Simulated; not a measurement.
# Transmission past a defect: armchair graphene nanoribbon (N = 6, H edges), Ni in place of one C, part 2 of 4

What does the defect do to the conductance?

DFT PBE, plane waves, PAW; relaxation of a wire's period (the session's first sound run).

So far. Step 2 (The relaxed wire): The cell's length comes to 4.312 Å with spin left out.

## Step 3: Bands of the perfect wire

This step: DFT PBE, plane waves, PAW; channels and complex bands of a perfect wire.

At the relaxed period the Bloch states of the perfect wire are found at each energy: those that move forward count the open channels, and those that decay describe how a disturbance dies away inside the wire itself. An energy step of 0.035 eV is under the 0.039 eV that the program asks for its thermal average at 300 K.

Contents of input.yaml:

```yaml
crystal:
  lattice:
    - [15.002, 0.0, 0.0]
    - [0.0, 7.0, 0.0]
    - [0.0, 0.0, 4.3118171756]
  atoms:
    - { symbol: C, position: [0.296865116, 0.5, 0.007077224] }
    - { symbol: C, position: [0.458616958, 0.5, 0.000435019] }
    - { symbol: C, position: [0.623195498, 0.5, 0.998311204] }
    - { symbol: C, position: [0.296865116, 0.5, 0.326256109] }
    - { symbol: C, position: [0.458616958, 0.5, 0.332898314] }
    - { symbol: C, position: [0.623195498, 0.5, 0.33502213] }
    - { symbol: H, position: [0.767085672, 0.5, 0.38817803] }
    - { symbol: H, position: [0.232914328, 0.5, 0.445155303] }
    - { symbol: C, position: [0.376804502, 0.5, 0.498311204] }
    - { symbol: C, position: [0.541383042, 0.5, 0.500435019] }
    - { symbol: C, position: [0.703134884, 0.5, 0.507077224] }
    - { symbol: C, position: [0.376804502, 0.5, 0.83502213] }
    - { symbol: C, position: [0.541383042, 0.5, 0.832898314] }
    - { symbol: C, position: [0.703134884, 0.5, 0.826256109] }
    - { symbol: H, position: [0.232914328, 0.5, 0.88817803] }
    - { symbol: H, position: [0.767085672, 0.5, 0.945155303] }
kpoints:
  mp_grid: { grid: [1, 1, 19] }
scf:
  occupations: { method: fermi_dirac, width: 0.05 }
hamiltonian:
  xc: pbe
output:
  transmission:
    e_range: [-1.26, 1.26]
    de: 0.035
    kmesh: [1, 1]
    reduced_basis: true
    leads: [[0, 0]]
basis:
  ecutwfc: "350 eV"
```

The run is started by

```bash
$ dft run input.yaml --threads 4 --pin off --max-ram 16384MiB --backend cpu --events-out ev --progress --plain --runs-dir out
```

Numbers of over 12 decimals in the logs are rounded to 6 here.

The program printed:

```text
Warning: basis.ecutwfc = 350 eV is below the records' recommended 420 eV, and the density's cutoff is lower with it unless basis.ecutrho_ratio is high enough to keep the records' density cutoff: compare with a run at a higher cutoff
[...]
Crystal: 16 atoms, lattice volume = 452.801 Å³
Basis set: ecut = 350 eV, 6745 PW (Γ)
Bands: 42, of which v1, the nominal top of the filled ones, is band 26 counted from 1 (25 counted from 0)
Symmetry: 8 space group operations
[...]
k-points: 10 of 19
[...]
SCF iter   1: F=—  HF=-3074.216699 eV  |F-HF|=—  |Δ(HF+E_count)|=         —  Δρ=2.85e-3  dr2=1.03e-1  ethr=1.77e-3  ⟨swp⟩=9.7  Hψ=2523  notcnv=0  defer=51
[...]
SCF iter   7: F=-3074.200172 eV  HF=-3074.200172 eV  |F-HF|=4.19e-8  |Δ(HF+E_count)|=   6.94e-7  Δρ=3.90e-6  dr2=4.03e-8  ethr=1.92e-10  ⟨swp⟩=18.5  Hψ=2780  notcnv=0
SCF 1 converged in 7 iterations: F = -3074.200172 eV  dr2 = 4.03e-8
[...]
transmission: 8 of 8 steps passed
Second SCF, for the conductance: iteration 1, dr2 6.153e-8 eV
Second SCF, for the conductance: iteration 2, dr2 1.789e-8 eV
Second SCF, for the conductance: iteration 3, dr2 3.442e-9 eV
transmission: 8 of 8 steps passed
SCF converged after 7 iterations
Free energy (F): -3074.200172 eV
[...]
Internal energy: -3074.200170 eV  (E = F + TS)
E sigma→0 (E₀):  -3074.200171 eV
Entropy (-TS):   -0.000002 eV (-0.000 meV/atom)
Fermi energy:    -1.152799 eV
[...]
--- Band table (eV; the first three rows and the last of 10) ---
  k-point 0: bands = [... 22 lower, -4.5078, -3.0468, -2.7480, -1.7089, -0.5966, 0.4210, 0.5660, 1.5544, ... 12 higher]
  k-point 1: bands = [... 22 lower, -4.5435, -3.1549, -2.7581, -1.8990, -0.4083, 0.5471, 0.5570, 1.5758, ... 12 higher]
  k-point 2: bands = [... 22 lower, -4.6462, -3.4386, -2.7915, -2.2884, -0.0201, 0.5337, 0.8866, 1.6400, ... 12 higher]
  k-point 9: bands = [... 22 lower, -5.5311, -5.2154, -3.9654, -3.7686, 1.0297, 1.2587, 3.0878, 3.2722, ... 12 higher]
--- Transmission ---
  basis      : 769 plane waves across, 8 finite elements along
  points     : 1, standing for a mesh of 1 x 1
  filling    : by a second SCF (3 iterations) under fermi_dirac of width 0.025852 eV on a mesh of 1 x 1 x 47, whose Fermi level is -1.152973 eV
  energies   : 73 from -1.260000 to 1.260000 eV about the Fermi level, 0.035000 eV apart; the leads are filled to 0.000000 eV, and channels, transmission and decay are at 0.000000 eV
  crystal 0  : C12H4, at the sites [0, 0], period 4.3118 Å: whole cells are its period
    offset         : up to 0.0000 Å between an atom of the period and one for which it stands
    filled         : 9.1 meV over the level at which it is neutral
    channels       : 0.000000e0 a spin
    conductance    : 6.9145e4 S/m² at 300 K; may be off by some 0.0 % by where its bands' edges are placed, 5.8 % from the distance to neutral
    slowest decay  : 0.0857 /Å at (0.0000, 0.0000)
```

The job ended after 17 min (4 threads of Arm Neoverse V1, shared host; peak memory 5.4 GiB).

Numbers from this step:

```yaml
channels_at_the_energy_nearest_the_fermi_level_one_spin: 0
conductance_of_the_lead_as_this_run_defines_it: 9.37e-10 G₀
slowest_decay_in_the_lead_at_the_energy_nearest_the_fermi_level: 0.0857 Å⁻¹
band_gap: 1.112 eV
```

Table of open channels of the lead, one spin by energy, zero at the Fermi level:

```
energy (eV)  open channels of the lead, one spin
      -1.26                                    1
      -1.19                                    1
      -1.12                                    1
      -1.05                                    1
      -0.98                                    1
      -0.91                                    1
      -0.84                                    1
      -0.77                                    1
      -0.70                                    1
      -0.63                                    1
      -0.59                                    1
      -0.53                                    0
      -0.46                                    0
      -0.39                                    0
      -0.32                                    0
      -0.24                                    0
      -0.17                                    0
      -0.10                                    0
      -0.04                                    0
       0.00                                    0
       0.04                                    0
       0.10                                    0
       0.17                                    0
       0.24                                    0
       0.32                                    0
       0.39                                    0
       0.46                                    0
       0.53                                    0
       0.59                                    1
       0.63                                    1
       0.70                                    1
       0.77                                    1
       0.84                                    1
       0.91                                    1
       0.98                                    1
       1.05                                    1
       1.12                                    1
       1.19                                    1
       1.26                                    1
```

The slowest values at each energy, most degenerate partners merged, listed up to 1.5 1/Å. Im kz of the slowest decaying states against energy, zero at the Fermi level:

```
energy (eV)  decay 1 (Å⁻¹)  decay 2 (Å⁻¹)  decay 3 (Å⁻¹)  decay 4 (Å⁻¹)
     -1.190          0.170          0.468          0.479          0.486
     -1.085          0.178          0.473          0.486          0.495
     -1.015          0.182          0.476          0.489          0.500
     -0.910          0.188          0.480          0.495          0.506
     -0.805          0.193          0.484          0.500          0.509
     -0.700          0.197          0.487          0.505          0.511
     -0.595          0.200          0.491          0.509          0.512
     -0.490         0.0433          0.202          0.494          0.511
     -0.385         0.0633          0.204          0.497          0.509
     -0.315         0.0717          0.204          0.498          0.507
     -0.210         0.0800          0.204          0.501          0.503
     -0.105         0.0844          0.204          0.498          0.503
      0.000         0.0857          0.202          0.492          0.505
      0.105         0.0839          0.200          0.485          0.507
      0.210         0.0789          0.197          0.477          0.509
      0.315         0.0698          0.194          0.468          0.510
      0.385         0.0607          0.191          0.461          0.511
      0.490         0.0381          0.186          0.450          0.512
      0.595          0.180          0.438          0.513          0.535
      0.700          0.173          0.424          0.513          0.536
      0.805          0.166          0.408          0.514          0.536
      0.910          0.156          0.391          0.514          0.536
      1.015          0.146          0.371          0.514          0.535
      1.085          0.138          0.356          0.514          0.535
      1.190          0.123          0.331          0.513          0.534
```

By hand: a barrier of this wire, of length L, would pass T ∝ exp(−2κL) at this energy; with κ = 0.0857 Å⁻¹ one decade takes ln 10 / (2κ) = 13.4 Å.

At the computed energy nearest the Fermi level there are 0 channels a spin, and the thermal average gives 9.4e-10 G₀; the gap is 1.11 eV.

(Part 2 of 4 ends here.)

[Logs are printed without paths, hosts, clocks, repeated set-up lines and the standing remarks that a program may print on its own settings, such as how far it seeks lower states.]

[Hosts, paths, dates, database ids (printed as entryN), source tags and the programs' standing remarks are cut or masked in the printed files.]
